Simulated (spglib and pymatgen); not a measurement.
## CsCeCdSe3 structure problem

CsCeCdSe₃: orthorhombic, a = 4.4467 Å, b = 16.1870 Å, c = 11.5632 Å, α = 90.00°, β = 90.00°, γ = 90.00°.

### Question
Give the spacings of the planes (123) and (3 0 -1) and the angle between them.

### Answer
d(123) = 2.740 Å, d(3 0 -1) = 1.470 Å, angle between normals 58.6°; both lie in the zone [-1 5 -3].

### Question
Give the spacings of the planes (2 3 -1) and (310) and the angle between them.

### Answer
d(2 3 -1) = 2.024 Å, d(310) = 1.476 Å, angle between normals 19.8°; both lie in the zone [1 -3 -7].

### Question
Give the spacings of the planes (0 3 -1) and (122) and the angle between them.

### Answer
d(0 3 -1) = 4.890 Å, d(122) = 3.232 Å, angle between normals 82.8°; both lie in the zone [8 -1 -3].

Coordinates from mp-574426 of the Materials Project (computed, not measured). By spglib and pymatgen, symprec 0.01 Å.
